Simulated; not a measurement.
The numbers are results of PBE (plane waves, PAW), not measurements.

Input of a path-integral MD segment:

Input for a build of the program from before 0.2:
```yaml
crystal:
  lattice:
    - [7.249672, 0.0, 0.0]
    - [0.0, 7.249672, 0.0]
    - [0.0, 0.0, 7.249672]
  atoms:
    - { symbol: B, position_ang: [0.03358662, -0.10979408, -0.08676366] }
    - { symbol: N, position_ang: [0.8378992, 0.89691671, 2.63008046] }
    - { symbol: B, position_ang: [0.01235359, 1.76537043, 1.73653376] }
    - { symbol: N, position_ang: [0.9580197, 2.71170808, 0.72746571] }
    - { symbol: B, position_ang: [1.83982002, -0.0413764, 1.60485904] }
    - { symbol: N, position_ang: [2.77373444, 0.82582887, 0.77507764] }
    - { symbol: B, position_ang: [1.80826419, 1.76951211, -0.14630379] }
    - { symbol: N, position_ang: [2.7202046, 2.68230005, 2.56519189] }
    - { symbol: B, position_ang: [-0.03020372, -0.06581333, 3.52379086] }
    - { symbol: N, position_ang: [0.95469785, 0.77963497, 6.18315238] }
    - { symbol: B, position_ang: [0.12155594, 1.6861777, 5.2940184] }
    - { symbol: N, position_ang: [0.94828454, 2.70575863, 4.38302455] }
    - { symbol: B, position_ang: [1.80874475, -0.10354872, 5.2731701] }
    - { symbol: N, position_ang: [2.75544217, 0.78237587, 4.33482611] }
    - { symbol: B, position_ang: [1.74765172, 1.69984203, 3.50080429] }
    - { symbol: N, position_ang: [2.67795266, 2.59574087, 6.16691158] }
    - { symbol: B, position_ang: [0.04825397, 3.61095691, -0.10252018] }
    - { symbol: N, position_ang: [0.92080015, 4.46892989, 2.6000918] }
    - { symbol: B, position_ang: [0.07178976, 5.4438205, 1.71176179] }
    - { symbol: N, position_ang: [0.92924462, 6.26927142, 0.75542599] }
    - { symbol: B, position_ang: [1.93165408, 3.55093411, 1.63475192] }
    - { symbol: N, position_ang: [2.79440037, 4.46680602, 0.73977553] }
    - { symbol: B, position_ang: [1.85947436, 5.37651759, -0.12276322] }
    - { symbol: N, position_ang: [2.73540399, 6.31246244, 2.52072511] }
    - { symbol: B, position_ang: [0.03012431, 3.63661634, 3.50940454] }
    - { symbol: N, position_ang: [0.91962191, 4.47263628, 6.31486717] }
    - { symbol: B, position_ang: [0.03452215, 5.38005539, 5.37338224] }
    - { symbol: N, position_ang: [0.91214571, 6.24519988, 4.40553722] }
    - { symbol: B, position_ang: [1.90247775, 3.61371333, 5.37125439] }
    - { symbol: N, position_ang: [2.77033808, 4.43589916, 4.39395853] }
    - { symbol: B, position_ang: [1.80220274, 5.30341738, 3.52584431] }
    - { symbol: N, position_ang: [2.68140503, 6.20377189, 6.14160425] }
    - { symbol: B, position_ang: [3.60429322, -0.13730946, -0.18822434] }
    - { symbol: N, position_ang: [4.56451401, 0.92356787, 2.57556747] }
    - { symbol: B, position_ang: [3.56356394, 1.70841189, 1.70355442] }
    - { symbol: N, position_ang: [4.58281443, 2.68235833, 0.77017788] }
    - { symbol: B, position_ang: [5.53316202, -0.0787406, 1.62014628] }
    - { symbol: N, position_ang: [6.43501995, 0.88269936, 0.69950882] }
    - { symbol: B, position_ang: [5.44807057, 1.83258172, -0.17160767] }
    - { symbol: N, position_ang: [6.39866263, 2.70146718, 2.53986096] }
    - { symbol: B, position_ang: [3.61995798, -0.02555008, 3.39149316] }
    - { symbol: N, position_ang: [4.54789039, 0.89764231, 6.1637284] }
    - { symbol: B, position_ang: [3.62790735, 1.73439615, 5.37679447] }
    - { symbol: N, position_ang: [4.4574382, 2.61604121, 4.41242219] }
    - { symbol: B, position_ang: [5.40247382, -0.09694173, 5.35871505] }
    - { symbol: N, position_ang: [6.39976405, 0.82628457, 4.40333428] }
    - { symbol: B, position_ang: [5.44768538, 1.80458249, 3.51696709] }
    - { symbol: N, position_ang: [6.3853927, 2.71218375, 6.19934235] }
    - { symbol: B, position_ang: [3.67923379, 3.53415478, -0.16680783] }
    - { symbol: N, position_ang: [4.55040968, 4.45050364, 2.50900881] }
    - { symbol: B, position_ang: [3.69857751, 5.43872718, 1.57684555] }
    - { symbol: N, position_ang: [4.58024404, 6.37530231, 0.76017205] }
    - { symbol: B, position_ang: [5.51541877, 3.62537383, 1.6919073] }
    - { symbol: N, position_ang: [6.38018272, 4.48449521, 0.72932854] }
    - { symbol: B, position_ang: [5.48328906, 5.41569689, -0.16533351] }
    - { symbol: N, position_ang: [6.32652031, 6.26811338, 2.67564303] }
    - { symbol: B, position_ang: [3.67858875, 3.46434268, 3.37619874] }
    - { symbol: N, position_ang: [4.54606992, 4.44445381, 6.15656272] }
    - { symbol: B, position_ang: [3.60037008, 5.27922018, 5.26500571] }
    - { symbol: N, position_ang: [4.55063072, 6.297002, 4.42753575] }
    - { symbol: B, position_ang: [5.40012359, 3.54158395, 5.29980466] }
    - { symbol: N, position_ang: [6.31621064, 4.43902545, 4.47798119] }
    - { symbol: B, position_ang: [5.43063199, 5.39523989, 3.54841879] }
    - { symbol: N, position_ang: [6.3377907, 6.28998312, 6.23732686] }
kpoints:
  mp_grid: { grid: [1, 1, 1] }
basis:
  ecutwfc: 420
  ecutrho_ratio: 4
  xc_grid: 2
hamiltonian:
  xc: pbe
  pseudopotentials: { kind: paw }
scf:
  occupations: { method: fermi_dirac, width: 0.0517 }
  n_bands: 141
  lower_state_search: "off"
md:
  timestep: 0.6
  n_steps: 348
  ensemble: nvt_langevin
  temperature: 600.0
  friction: 0.0405
  initial_velocities: maxwell_boltzmann
  seed: 694285
  beads: auto
  quantum_up_to: 1350.0
output:
  stress: true
```

Lines of its output, one a step:

```
6 beads hold the quantum spread of springs up to 1350 cm⁻¹ to 0.28 % (root mean square; 0.8 % at the most)
md step     0: t =     0.00 fs  T =   590.6 K  F+E_penalty+E_count = -17345.02758884 eV  E_kin = 4.886028 eV  of the centre of 6 beads  E_kin of the nuclei = 4.963584 eV  beads 0.0000 Å about it  conserved = -17316.51759901 eV  P_inst = 5.4792 GPa  (7 SCF iter…
md step     1: t =     0.60 fs  T =   600.4 K  F+E_penalty+E_count = -17344.94479218 eV  E_kin = 4.966538 eV  of the centre of 6 beads  E_kin of the nuclei = 5.008260 eV  beads 0.0064 Å about it  conserved = -17316.51774313 eV  P_inst = 5.5871 GPa  (40 SCF ite…
md step     2: t =     1.20 fs  T =   608.7 K  F+E_penalty+E_count = -17344.78398951 eV  E_kin = 5.035233 eV  of the centre of 6 beads  E_kin of the nuclei = 5.125267 eV  beads 0.0123 Å about it  conserved = -17316.51738249 eV  P_inst = 5.7548 GPa  (41 SCF ite…
md step     3: t =     1.80 fs  T =   631.1 K  F+E_penalty+E_count = -17344.56840284 eV  E_kin = 5.220863 eV  of the centre of 6 beads  E_kin of the nuclei = 5.281312 eV  beads 0.0172 Å about it  conserved = -17316.51702879 eV  P_inst = 5.9588 GPa  (41 SCF ite…
md step     4: t =     2.40 fs  T =   617.7 K  F+E_penalty+E_count = -17344.33984376 eV  E_kin = 5.109987 eV  of the centre of 6 beads  E_kin of the nuclei = 5.454737 eV  beads 0.0213 Å about it  conserved = -17316.51687396 eV  P_inst = 6.1647 GPa  (41 SCF ite…
md step     5: t =     3.00 fs  T =   623.4 K  F+E_penalty+E_count = -17344.10282455 eV  E_kin = 5.157496 eV  of the centre of 6 beads  E_kin of the nuclei = 5.639330 eV  beads 0.0247 Å about it  conserved = -17316.51652813 eV  P_inst = 6.3656 GPa  (41 SCF ite…
md step     6: t =     3.60 fs  T =   598.6 K  F+E_penalty+E_count = -17343.85247847 eV  E_kin = 4.952232 eV  of the centre of 6 beads  E_kin of the nuclei = 5.826141 eV  beads 0.0277 Å about it  conserved = -17316.51525989 eV  P_inst = 6.5685 GPa  (40 SCF ite…
md step     7: t =     4.20 fs  T =   578.9 K  F+E_penalty+E_count = -17343.61827787 eV  E_kin = 4.789071 eV  of the centre of 6 beads  E_kin of the nuclei = 5.998535 eV  beads 0.0303 Å about it  conserved = -17316.51498855 eV  P_inst = 6.7573 GPa  (41 SCF ite…
md step     8: t =     4.80 fs  T =   598.3 K  F+E_penalty+E_count = -17343.41307474 eV  E_kin = 4.949113 eV  of the centre of 6 beads  E_kin of the nuclei = 6.152539 eV  beads 0.0325 Å about it  conserved = -17316.51625672 eV  P_inst = 6.9188 GPa  (40 SCF ite…
md step     9: t =     5.40 fs  T =   599.2 K  F+E_penalty+E_count = -17343.24582083 eV  E_kin = 4.957296 eV  of the centre of 6 beads  E_kin of the nuclei = 6.278155 eV  beads 0.0345 Å about it  conserved = -17316.51606546 eV  P_inst = 7.0413 GPa  (40 SCF ite…
md step    10: t =     6.00 fs  T =   586.1 K  F+E_penalty+E_count = -17343.13969768 eV  E_kin = 4.848335 eV  of the centre of 6 beads  E_kin of the nuclei = 6.359556 eV  beads 0.0359 Å about it  conserved = -17316.51768725 eV  P_inst = 7.1019 GPa  (42 SCF ite…
md step    11: t =     6.60 fs  T =   607.3 K  F+E_penalty+E_count = -17343.07475112 eV  E_kin = 5.023863 eV  of the centre of 6 beads  E_kin of the nuclei = 6.413892 eV  beads 0.0368 Å about it  conserved = -17316.51812446 eV  P_inst = 7.1223 GPa  (42 SCF ite…
md step    12: t =     7.20 fs  T =   600.9 K  F+E_penalty+E_count = -17343.03623123 eV  E_kin = 4.971221 eV  of the centre of 6 beads  E_kin of the nuclei = 6.451038 eV  beads 0.0374 Å about it  conserved = -17316.51681408 eV  P_inst = 7.1091 GPa  (42 SCF ite…
md step    13: t =     7.80 fs  T =   590.8 K  F+E_penalty+E_count = -17343.03692050 eV  E_kin = 4.887369 eV  of the centre of 6 beads  E_kin of the nuclei = 6.462000 eV  beads 0.0376 Å about it  conserved = -17316.51769576 eV  P_inst = 7.0588 GPa  (41 SCF ite…
md step    14: t =     8.40 fs  T =   569.2 K  F+E_penalty+E_count = -17343.05720839 eV  E_kin = 4.709057 eV  of the centre of 6 beads  E_kin of the nuclei = 6.460473 eV  beads 0.0377 Å about it  conserved = -17316.51788976 eV  P_inst = 6.9935 GPa  (42 SCF ite…
md step    15: t =     9.00 fs  T =   581.6 K  F+E_penalty+E_count = -17343.10123408 eV  E_kin = 4.811727 eV  of the centre of 6 beads  E_kin of the nuclei = 6.446959 eV  beads 0.0376 Å about it  conserved = -17316.51779111 eV  P_inst = 6.9034 GPa  (41 SCF ite…
md step    16: t =     9.60 fs  T =   629.1 K  F+E_penalty+E_count = -17343.15192451 eV  E_kin = 5.204225 eV  of the centre of 6 beads  E_kin of the nuclei = 6.428845 eV  beads 0.0375 Å about it  conserved = -17316.52007676 eV  P_inst = 6.8086 GPa  (41 SCF ite…
md step    17: t =    10.20 fs  T =   627.3 K  F+E_penalty+E_count = -17343.17624690 eV  E_kin = 5.189780 eV  of the centre of 6 beads  E_kin of the nuclei = 6.419639 eV  beads 0.0375 Å about it  conserved = -17316.51958550 eV  P_inst = 6.7367 GPa  (41 SCF ite…
md step    18: t =    10.80 fs  T =   598.7 K  F+E_penalty+E_count = -17343.18320202 eV  E_kin = 4.952613 eV  of the centre of 6 beads  E_kin of the nuclei = 6.410169 eV  beads 0.0375 Å about it  conserved = -17316.51804359 eV  P_inst = 6.6872 GPa  (42 SCF ite…
md step    19: t =    11.40 fs  T =   586.0 K  F+E_penalty+E_count = -17343.19321259 eV  E_kin = 4.847904 eV  of the centre of 6 beads  E_kin of the nuclei = 6.409585 eV  beads 0.0378 Å about it  conserved = -17316.51766154 eV  P_inst = 6.6531 GPa  (42 SCF ite…
md step    20: t =    12.00 fs  T =   593.4 K  F+E_penalty+E_count = -17343.20765673 eV  E_kin = 4.909372 eV  of the centre of 6 beads  E_kin of the nuclei = 6.416928 eV  beads 0.0382 Å about it  conserved = -17316.51828081 eV  P_inst = 6.6207 GPa  (42 SCF ite…
md step    21: t =    12.60 fs  T =   598.4 K  F+E_penalty+E_count = -17343.22900738 eV  E_kin = 4.949975 eV  of the centre of 6 beads  E_kin of the nuclei = 6.426181 eV  beads 0.0384 Å about it  conserved = -17316.51855515 eV  P_inst = 6.5845 GPa  (42 SCF ite…
md step    22: t =    13.20 fs  T =   594.8 K  F+E_penalty+E_count = -17343.25755706 eV  E_kin = 4.920487 eV  of the centre of 6 beads  E_kin of the nuclei = 6.441444 eV  beads 0.0387 Å about it  conserved = -17316.51807873 eV  P_inst = 6.5450 GPa  (42 SCF ite…
md step    23: t =    13.80 fs  T =   573.8 K  F+E_penalty+E_count = -17343.28052407 eV  E_kin = 4.747165 eV  of the centre of 6 beads  E_kin of the nuclei = 6.459883 eV  beads 0.0390 Å about it  conserved = -17316.51903738 eV  P_inst = 6.5046 GPa  (42 SCF ite…
md step    24: t =    14.40 fs  T =   560.1 K  F+E_penalty+E_count = -17343.28306344 eV  E_kin = 4.633631 eV  of the centre of 6 beads  E_kin of the nuclei = 6.492782 eV  beads 0.0392 Å about it  conserved = -17316.51846591 eV  P_inst = 6.4867 GPa  (42 SCF ite…
md step    25: t =    15.00 fs  T =   580.4 K  F+E_penalty+E_count = -17343.28210310 eV  E_kin = 4.801042 eV  of the centre of 6 beads  E_kin of the nuclei = 6.531313 eV  beads 0.0393 Å about it  conserved = -17316.51827679 eV  P_inst = 6.4781 GPa  (41 SCF ite…
md step    26: t =    15.60 fs  T =   544.8 K  F+E_penalty+E_count = -17343.31969180 eV  E_kin = 4.506695 eV  of the centre of 6 beads  E_kin of the nuclei = 6.548890 eV  beads 0.0393 Å about it  conserved = -17316.51724548 eV  P_inst = 6.4466 GPa  (41 SCF ite…
md step    27: t =    16.20 fs  T =   536.6 K  F+E_penalty+E_count = -17343.40477042 eV  E_kin = 4.438863 eV  of the centre of 6 beads  E_kin of the nuclei = 6.545642 eV  beads 0.0391 Å about it  conserved = -17316.51779166 eV  P_inst = 6.3915 GPa  (42 SCF ite…
md step    28: t =    16.80 fs  T =   552.4 K  F+E_penalty+E_count = -17343.52699451 eV  E_kin = 4.569803 eV  of the centre of 6 beads  E_kin of the nuclei = 6.523568 eV  beads 0.0388 Å about it  conserved = -17316.51853126 eV  P_inst = 6.3151 GPa  (42 SCF ite…
md step    29: t =    17.40 fs  T =   584.7 K  F+E_penalty+E_count = -17343.67363244 eV  E_kin = 4.837074 eV  of the centre of 6 beads  E_kin of the nuclei = 6.493750 eV  beads 0.0385 Å about it  conserved = -17316.52047732 eV  P_inst = 6.2297 GPa  (41 SCF ite…
md step    30: t =    18.00 fs  T =   599.7 K  F+E_penalty+E_count = -17343.80602243 eV  E_kin = 4.960691 eV  of the centre of 6 beads  E_kin of the nuclei = 6.492012 eV  beads 0.0385 Å about it  conserved = -17316.52045572 eV  P_inst = 6.1650 GPa  (42 SCF ite…
md step    31: t =    18.60 fs  T =   640.0 K  F+E_penalty+E_count = -17343.89603405 eV  E_kin = 5.294876 eV  of the centre of 6 beads  E_kin of the nuclei = 6.524797 eV  beads 0.0388 Å about it  conserved = -17316.52131182 eV  P_inst = 6.1368 GPa  (42 SCF ite…
md step    32: t =    19.20 fs  T =   642.1 K  F+E_penalty+E_count = -17343.95314060 eV  E_kin = 5.312138 eV  of the centre of 6 beads  E_kin of the nuclei = 6.570424 eV  beads 0.0392 Å about it  conserved = -17316.52084478 eV  P_inst = 6.1387 GPa  (41 SCF ite…
md step    33: t =    19.80 fs  T =   649.7 K  F+E_penalty+E_count = -17343.98556945 eV  E_kin = 5.374624 eV  of the centre of 6 beads  E_kin of the nuclei = 6.614914 eV  beads 0.0396 Å about it  conserved = -17316.52117976 eV  P_inst = 6.1634 GPa  (41 SCF ite…
md step    34: t =
```
